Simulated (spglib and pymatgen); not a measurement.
## La3Tl5: one structure

```cif
data_La12Tl20
_chemical_formula_sum 'La12 Tl20'
_space_group_name_H-M_alt 'Cmcm'
_space_group_IT_number 63
_space_group_name_Hall '-C 2c 2'
_cell_length_a 10.82430
_cell_length_b 8.62374
_cell_length_c 10.56420
_cell_angle_alpha 90.000
_cell_angle_beta 90.000
_cell_angle_gamma 90.000
loop_
_space_group_symop_operation_xyz
  'x, y, z'
  '-x, -y, -z'
  '-x, -y, z+1/2'
  'x, y, -z+1/2'
  'x, -y, -z'
  '-x, y, z'
  '-x, y, -z+1/2'
  'x, -y, z+1/2'
  'x+1/2, y+1/2, z'
  '-x+1/2, -y+1/2, -z'
  '-x+1/2, -y+1/2, z+1/2'
  'x+1/2, y+1/2, -z+1/2'
  'x+1/2, -y+1/2, -z'
  '-x+1/2, y+1/2, z'
  '-x+1/2, y+1/2, -z+1/2'
  'x+1/2, -y+1/2, z+1/2'
loop_
_atom_site_label
_atom_site_type_symbol
_atom_site_symmetry_multiplicity
_atom_site_Wyckoff_symbol
_atom_site_fract_x
_atom_site_fract_y
_atom_site_fract_z
_atom_site_occupancy
La1 La 4 c 0.00000 0.63629 0.25000 1
La2 La 8 e 0.20182 0.00000 0.00000 1
Tl1 Tl 4 c 0.00000 0.00519 0.25000 1
Tl2 Tl 8 f 0.00000 0.30518 0.05508 1
Tl3 Tl 8 g 0.22177 0.28409 0.25000 1
```

Task: Compute the powder pattern for Cu Kα1 radiation (λ = 1.54056 Å).

Result: Simulated powder pattern, Cu Kα1, λ = 1.54056 Å (kinematic, ideal powder, no thermal factors, no anomalous dispersion; the 30 strongest lines at most, above 1 %, up to 2θ = 90°):

```json
[
 {"2θ (°)": "15.57", "d (Å)": "5.685", "I/Imax (%)": "5.5", "hkl": "(111)"},
 {"2θ (°)": "21.35", "d (Å)": "4.159", "I/Imax (%)": "4.0", "hkl": "(112)"},
 {"2θ (°)": "27.74", "d (Å)": "3.213", "I/Imax (%)": "6.6", "hkl": "(221)"},
 {"2θ (°)": "28.57", "d (Å)": "3.122", "I/Imax (%)": "16", "hkl": "(113)"},
 {"2θ (°)": "31.45", "d (Å)": "2.842", "I/Imax (%)": "100", "hkl": "(222)"},
 {"2θ (°)": "31.75", "d (Å)": "2.816", "I/Imax (%)": "23", "hkl": "(312)"},
 {"2θ (°)": "32.19", "d (Å)": "2.778", "I/Imax (%)": "30", "hkl": "(130)"},
 {"2θ (°)": "33.08", "d (Å)": "2.706", "I/Imax (%)": "29", "hkl": "(400)"},
 {"2θ (°)": "33.91", "d (Å)": "2.641", "I/Imax (%)": "25", "hkl": "(004)"},
 {"2θ (°)": "36.87", "d (Å)": "2.436", "I/Imax (%)": "19", "hkl": "(223)"},
 {"2θ (°)": "37.14", "d (Å)": "2.419", "I/Imax (%)": "26", "hkl": "(313)"},
 {"2θ (°)": "41.87", "d (Å)": "2.156", "I/Imax (%)": "5.5", "hkl": "(040)"},
 {"2θ (°)": "42.77", "d (Å)": "2.112", "I/Imax (%)": "4.2", "hkl": "(041)"},
 {"2θ (°)": "43.93", "d (Å)": "2.059", "I/Imax (%)": "4.9", "hkl": "(511)"},
 {"2θ (°)": "44.92", "d (Å)": "2.016", "I/Imax (%)": "4.9", "hkl": "(115)"},
 {"2θ (°)": "47.46", "d (Å)": "1.914", "I/Imax (%)": "8.3", "hkl": "(134)"},
 {"2θ (°)": "48.10", "d (Å)": "1.890", "I/Imax (%)": "11", "hkl": "(404)"},
 {"2θ (°)": "52.52", "d (Å)": "1.741", "I/Imax (%)": "10", "hkl": "(243)"},
 {"2θ (°)": "52.90", "d (Å)": "1.729", "I/Imax (%)": "15", "hkl": "(530)"},
 {"2θ (°)": "54.93", "d (Å)": "1.670", "I/Imax (%)": "4.2", "hkl": "(044)"},
 {"2θ (°)": "58.06", "d (Å)": "1.587", "I/Imax (%)": "5.4", "hkl": "(622)"},
 {"2θ (°)": "59.14", "d (Å)": "1.561", "I/Imax (%)": "6.2", "hkl": "(226)"},
 {"2θ (°)": "62.13", "d (Å)": "1.493", "I/Imax (%)": "14", "hkl": "(352)"},
 {"2θ (°)": "62.29", "d (Å)": "1.489", "I/Imax (%)": "5.3", "hkl": "(515)"},
 {"2θ (°)": "62.92", "d (Å)": "1.476", "I/Imax (%)": "4.1", "hkl": "(406)"},
 {"2θ (°)": "63.56", "d (Å)": "1.463", "I/Imax (%)": "4.0", "hkl": "(712)"},
 {"2θ (°)": "64.34", "d (Å)": "1.447", "I/Imax (%)": "9.3", "hkl": "(534)"},
 {"2θ (°)": "66.92", "d (Å)": "1.397", "I/Imax (%)": "7.8", "hkl": "(713)"},
 {"2θ (°)": "71.53", "d (Å)": "1.318", "I/Imax (%)": "3.9", "hkl": "(445)"},
 {"2θ (°)": "86.43", "d (Å)": "1.125", "I/Imax (%)": "8.1", "hkl": "(752)"}
]
```

Structure: Materials Project mp-1106000, relaxed with DFT. (spglib and pymatgen; tolerance 0.01 Å.)
